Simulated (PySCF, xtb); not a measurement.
GeH3O4, SMILES [O][Ge]([OH])([OH])[OH] (connectivity only; charge and spin as stated), charge -1, multiplicity 1.

xtb with GFN2-xTB at its own geometry gives an orbital gap of 6.96 eV.

The structure is a stationary point at B3LYP-D3(BJ)/def2-SVPD. The multiplicity is an assumed one; no other spin state was optimised. The isomer is the one that the SMILES or the coordinates give; other isomers of the formula were not compared. One conformer was computed; it need not be the lowest.

**Question.** What does B3LYP/def2-SVPD in PySCF give? (The exact figures need the calculation; the answer reports its results.)

**Answer.** gap 5.24 eV (levels -1.93 and 3.30 eV).
